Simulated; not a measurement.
CH2S, SMILES `[CH]S` (lower singlet; H–C–S–H torsion 0°) (charge 0, multiplicity 1). This singlet lies 0.81 eV below the relaxed triplet at the level composite: frozen-core CCSD(T) with HF/cc-pVQZ and the correlation energy extrapolated as X^-3 from cc-pVTZ and cc-pVQZ, plus CCSDT(Q) minus CCSD(T) in cc-pVDZ // PBE0-D3(BJ)/def2-TZVP.

Method: CAM-B3LYP/cc-pVTZ // PBE0-D3(BJ)/def2-TZVP.

Input for the program:
```yaml
crystal:
  periodic: [false, false, false]
  atoms:
    - { symbol: C, position_ang: [-0.893822, 0.464702, 0.000642] }
    - { symbol: S, position_ang: [0.712738, 0.675485, 0.001498] }
    - { symbol: H, position_ang: [-1.178118, -0.595354, -0.001641] }
    - { symbol: H, position_ang: [1.359201, -0.544834, -0.000499] }
basis:
  gaussian: { orbitals: cc-pVTZ }
hamiltonian:
  xc: cam_b3lyp
```

Output:

```
Functional definition: CAM-B3LYP
568 factors; their error is unknown
126 factors; integrals over basis functions are off by at most 2.8e-5 eV
mean field evaluation 1: about -11899.6428 eV, gradient 3.2e1 eV
mean field evaluation 2: about -11897.6825 eV, gradient 4.1e1 eV
mean field evaluation 4: about -11902.2830 eV, gradient 1.1e0 eV
mean field evaluation 8: about -11902.2885 eV, gradient 1.4e-2 eV
mean field -11902.29043935 eV, -437.4011059839 hartree, gradient 7.6e-5 eV, S^2 0.000000; 0 other end points of the search recorded, 0 dependent functions left out
reference -11902.29053232 eV, -437.4011094004 hartree; 12, 12 occupied and 80, 80 virtual orbitals, 568 factors
Total energy: -11902.29053232 eV, -437.4011094004 hartree
```
